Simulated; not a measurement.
Stretching the C2–H5 bond in CHF3 (SMILES FC(F)F) (multiplicity 1 held, fragments rigid). Energies count from the point at 1.090 Å.
Geometry at that point (charge 0, multiplicity 1):
```xyz
5

F      1.1139    -0.5853    -0.1025
C      0.0064     0.0274     0.3383
F     -1.0586    -0.6859    -0.0532
F     -0.0626     1.2401    -0.2281
H      0.0270     0.1155     1.4248
```

Restricted levels (R-, RO-) in cc, def2 and unpolarised 6-31G sets keep to the state of the molecule at rest. U- levels take the lowest unrestricted solution at each point, which mixes spins at long bonds. Curves can end on different states.

Correlated levels freeze the cores.

Codes used: unnamed code (Gaussian orbitals).

Q: One of these levels gives 92.65 kcal/mol for the energy at R = 3.489 Å. Which one is it?
A. U-HF/cc-pVDZ
B. R-MP2/cc-pVDZ
C. U-SCS-MP2/cc-pVDZ

A: A, U-HF/cc-pVDZ. The others give 137.06 (R-MP2/cc-pVDZ), 110.30 (U-SCS-MP2/cc-pVDZ)

Doubts at one or more of the structures used: a spin-contaminated determinant (U-HF/cc-pVDZ, U-SCS-MP2/cc-pVDZ); a restricted determinant that unrestricted orbitals would lower (R-MP2/cc-pVDZ).

The program is an electronic-structure code.
